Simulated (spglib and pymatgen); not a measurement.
```
CELL_PARAMETERS angstrom
     -2.97183     2.97183     5.03519
      2.97183    -2.97183     5.03519
      2.97183     2.97183    -5.03519
ATOMIC_POSITIONS crystal
  Ca 0.75000 0.25000 0.50000
  Ca 0.00000 0.00000 0.00000
  Ag 0.37500 0.12500 0.75000
  Ag 0.87500 0.62500 0.25000
  Ag 0.37500 0.62500 0.25000
  Ag 0.37500 0.62500 0.75000
  O  0.04930 0.99380 0.64594
  O  0.74380 0.59786 0.44450
  O  0.34786 0.40336 0.35406
  O  0.15336 0.29930 0.55550
  O  0.70070 0.25620 0.85406
  O  0.00620 0.65214 0.05550
  O  0.40214 0.84664 0.14594
  O  0.59664 0.95070 0.94450
```

Question: Give the reciprocal lattice vectors (with 2π) and the volume of the Brillouin zone.

Answer: rows in 1/Å:
```
0.0000  1.0571  0.6239
1.0571  0.0000  0.6239
1.0571  1.0571  0.0000
```

Zone volume 1.394 Å⁻³.

Question: Reduce the Γ-centred 10×10×10 Monkhorst–Pack mesh by symmetry and time reversal: how many points are left?

Answer: 144 of 1000.

Question: Give a standard band path and its points in this reciprocal basis.

Answer: This is not unique; one that fits is the path of Hinuma et al. (seekpath, lattice type tI2): Γ–X, X–P, P–N, N–Γ, Γ–M, M–S, S_0–Γ, X–R, G–M.

| point | k1 | k2 | k3 |
|---|---|---|---|
| Γ | 0.0000 | 0.0000 | 0.0000 |
| X | 0.0000 | 0.0000 | 0.5000 |
| P | 0.2500 | 0.2500 | 0.2500 |
| N | 0.0000 | 0.5000 | 0.0000 |
| M | 0.5000 | 0.5000 | -0.5000 |
| S | 0.3371 | 0.6629 | -0.3371 |
| S_0 | -0.3371 | 0.3371 | 0.3371 |
| R | -0.1742 | 0.1742 | 0.5000 |
| G | 0.5000 | 0.5000 | -0.1742 |

Coordinates from mp-1047036 of the Materials Project (computed, not measured). (spglib and pymatgen; tolerance 0.01 Å.)
